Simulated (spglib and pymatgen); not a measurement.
**Ho₆CoBi₂: a form to analyse**

A powder of Ho$_{6}$CoBi$_{2}$ is hexagonal.

Simulated powder pattern, Fe Kα, λ = 1.93735 Å (kinematic, ideal powder, no thermal factors, no anomalous dispersion; the 18 strongest lines at most, above 1 %, up to 2θ = 90°):

```json
[
 {"2θ (°)": "26.79", "I/Imax (%)": "4.9"},
 {"2θ (°)": "27.50", "I/Imax (%)": "7.6"},
 {"2θ (°)": "38.77", "I/Imax (%)": "100"},
 {"2θ (°)": "41.45", "I/Imax (%)": "60"},
 {"2θ (°)": "41.93", "I/Imax (%)": "57"},
 {"2θ (°)": "47.32", "I/Imax (%)": "32"},
 {"2θ (°)": "50.46", "I/Imax (%)": "35"},
 {"2θ (°)": "55.21", "I/Imax (%)": "6.5"},
 {"2θ (°)": "56.76", "I/Imax (%)": "20"},
 {"2θ (°)": "57.67", "I/Imax (%)": "6.3"},
 {"2θ (°)": "65.05", "I/Imax (%)": "13"},
 {"2θ (°)": "72.68", "I/Imax (%)": "26"},
 {"2θ (°)": "75.61", "I/Imax (%)": "10"},
 {"2θ (°)": "76.93", "I/Imax (%)": "17"},
 {"2θ (°)": "78.04", "I/Imax (%)": "23"},
 {"2θ (°)": "82.21", "I/Imax (%)": "23"},
 {"2θ (°)": "83.95", "I/Imax (%)": "4.7"},
 {"2θ (°)": "85.24", "I/Imax (%)": "4.7"}
]
```

Task: What lattice and cell parameters give these lines?

Result: Centring P, a = 8.362 Å, b = 8.362 Å, c = 4.076 Å, α = 90.00°, β = 90.00°, γ = 120.00°. Lines: 26.79° (1 1 -2 0), 27.50° (0001), 38.77° (1 1 -2 1), 41.45° (2 1 -3 0), 41.93° (2 0 -2 1), 47.32° (3 0 -3 0), 50.46° (2 1 -3 1), 55.21° (2 2 -4 0), 56.76° (0002), 57.67° (3 1 -4 0), 65.05° (3 1 -4 1), 72.68° (2 1 -3 2), 75.61° (4 1 -5 0), 76.93° (3 0 -3 2), 78.04° (3 2 -5 1), 82.21° (4 1 -5 1), 83.95° (5 0 -5 0), 85.24° (3 1 -4 2). The structure behind the pattern has space group P-62m (No. 189); the lines alone need not fix it.

The structure is the DFT-relaxed one (GGA, GGA+U or r2SCAN) of Materials Project entry mp-30922. By spglib and pymatgen, symprec 0.01 Å.
